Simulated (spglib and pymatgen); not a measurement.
Space group P-62m (No. 189); a = b = 8.678 Å, c = 4.028 Å, α = β = 90.00°, γ = 120.00°

```
atom  site  symmetry       x       y       z
----  ----  --------  ------  ------  ------
Ho      2d      -6..  0.3333  0.6667  0.5000
Ho      1a      -62m  0.0000  0.0000  0.0000
Ga      3f       m2m  0.0000  0.5203  0.0000
Ga      3g       m2m  0.7290  0.7290  0.5000
Ni      6j       m..  0.1730  0.3729  0.0000
Ni      3g       m2m  0.2925  0.2925  0.5000
```

### Question
What layers does a cut along (001) meet, and what is the surface unit cell?

### Answer
Surface mesh 8.678 Å × 8.678 Å, angle 120.0°, area 65.22 Å². The stacking repeats (up to a lateral shift) every 4.028 Å. Layers (atoms within 0.1 Å grouped), per mesh:

| layer | height (Å) | atoms | gap to next (Å) |
|---|---|---|---|
| 1 | 0.00 | Ga3 Ho2 Ni3 | 2.01 |
| 2 | 2.01 | Ga3 Ho Ni6 | 2.01 |

Coordinates from mp-1224460 of the Materials Project (computed, not measured). By spglib and pymatgen, symprec 0.01 Å.
